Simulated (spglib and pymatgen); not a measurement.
Simulated powder pattern, Co Kα, λ = 1.79026 Å (kinematic, ideal powder, no thermal factors, no anomalous dispersion; the 14 strongest lines at most, above 1 %, up to 2θ = 90°):

```csv
2θ (°),I/Imax (%)
16.86,49
26.01,59
29.31,100
34.09,26
36.92,64
40.78,73
41.95,43
42.03,27
58.05,19
58.41,17
60.68,23
60.80,26
63.70,19
65.76,22
```

Task: To which candidate does the pattern belong?
(A) LiFeP2O7, P2₁ (No. 4), a = 4.8276 Å, b = 8.0770 Å, c = 6.9616 Å, α = γ = 90.00°, β = 109.46°
(B) FePH2O5, C2/c (No. 15), a = 6.7617 Å, b = 7.8590 Å, c = 7.5489 Å, α = γ = 90.00°, β = 113.96°
(C) Fe2Ni(PO4)2, P2₁/c (No. 14), a = 6.1073 Å, b = 4.7717 Å, c = 10.5260 Å, α = γ = 90.00°, β = 90.28°
(D) SrFe2(P2O7)2, P-1 (No. 2), a = 4.8699 Å, b = 7.2011 Å, c = 7.9791 Å, α = 89.64°, β = 87.41°, γ = 72.95°

Result: C, Fe2Ni(PO4)2, P2₁/c (No. 14), a = 6.1073 Å, b = 4.7717 Å, c = 10.5260 Å, α = γ = 90.00°, β = 90.28°

Other candidates: LiFeP2O7, DFT-relaxed, Materials Project mp-19294; FePH2O5, DFT-relaxed, Materials Project mp-1188668; SrFe2(P2O7)2, DFT-relaxed, Materials Project mp-556067.

The structure is the DFT-relaxed one (GGA, GGA+U or r2SCAN) of Materials Project entry mp-17631. Analysis: spglib and pymatgen, 0.01 Å.
